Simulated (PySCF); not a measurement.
CF3I, charge -1, doublet, at the geometry of the source list (a state made from the parent by changing its charge; the spin is typed, not shown lowest) (all electrons, no relativity) (in this run its highest filled SCF level lies above zero, so its values depend strongly on the basis, on diffuse functions most of all). Base run: CAMB3LYP/STO-3G (PySCF).

Geometry (Å):
```xyz
5

F     -0.6270     1.2094    -0.2342
C     -0.1531    -0.0025    -0.0066
F     -0.6591    -0.4402     1.1324
F     -0.5627    -0.7989    -0.9775
I      2.0018     0.0323     0.0860
```
Charge -1, spin multiplicity 2.
Orbitals are unrestricted.
All else is at PySCF's defaults.

Each row names what was changed in the base input (with any setting that the change needs).

| change | E (Eh) | HOMO (eV) | <S^2> |
|---|---|---|---|
| base | -7185.52820 | 7.68 | 0.751 |
| functional = blyp | -7185.16136 | 10.95 | 0.750 |
| functional = x3lyp | -7185.14624 | 9.32 | 0.751 |
| functional = pbe0 | -7184.88538 | 9.07 | 0.751 |
| functional = m06 | -7185.17873 | 9.18 | 0.751 |
| functional = pbe | -7184.45573 | 10.83 | 0.751 |
| functional = hse06 | -7184.81768 | 9.46 | 0.751 |
| functional = b3lyp | -7185.40354 | 9.37 | 0.751 |
| functional = blyp; dispersion = d4 | -7185.17158 | 10.95 | 0.750 |
| functional = b3lyp5 | -7185.05992 | 9.47 | 0.751 |
| functional = tpssh | -7185.26469 | 9.88 | 0.751 |
| functional = lc_wpbe | -7184.59997 | 6.21 | 0.751 |
| functional = mn12l | -7177.64534 | 10.70 | 0.751 |

Absolute energies of different levels of theory aren't comparable as measures of quality.

Open shells are given as the SCF converged; they aren't shown to be the lowest states, and a large step between rows can be another state.
